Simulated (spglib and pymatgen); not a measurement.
## LuH₃ in P-3c1

Space group P-3c1 (No. 165); a = 6.0948 Å, b = 6.0948 Å, c = 6.3777 Å, α = 90.00°, β = 90.00°, γ = 120.00°

| atom | site | symmetry | x | y | z |
|---|---|---|---|---|---|
| Lu | 6f | .2. | 0.3376 | 0.3376 | 0.2500 |
| H | 12g | 1 | 0.3536 | 0.0337 | 0.0895 |
| H | 2a | 32. | 0.0000 | 0.0000 | 0.2500 |
| H | 4d | 3.. | 0.3333 | 0.6667 | 0.1885 |

Q: Decompose the zone-centre vibrations into irreducible representations and say which are IR or Raman active.

A: Point group -3m, 24 atoms in the primitive cell, 72 modes. Γ = 5A1g + 7A2g + 12Eg + 5A1u + 7A2u + 12Eu. Acoustic: A2u + Eu. IR active: 6A2u + 11Eu. Raman active: 5A1g + 12Eg. Silent: 7A2g + 5A1u. (Labels as in phonopy's character tables, standard setting.)

Q: Can this crystal be polar, piezoelectric or chiral, and how many independent tensor components has it?

A: 
```
Property                                                                                              Result
------------------------  ----------------------------------------------------------------------------------
Point group                                                                                              -3m
Centre of inversion                                                                                      yes
Chiral (Sohncke) group                                                                                    no
Spontaneous polarisation                                                                           forbidden
Dielectric tensor                                                      2 independent; non-zero ε11, ε22, ε33
Piezoelectric tensor                                                                                all zero
Elastic tensor            6 independent; non-zero C11, C12, C13, C14, C22, C23, C24, C33, C44, C55, C56, C66
```

(Cartesian frame: a along x, b in the xy plane; Voigt indices.)

The structure is the DFT-relaxed one (GGA, GGA+U or r2SCAN) of Materials Project entry mp-1191245. Analysis: spglib and pymatgen, 0.01 Å.
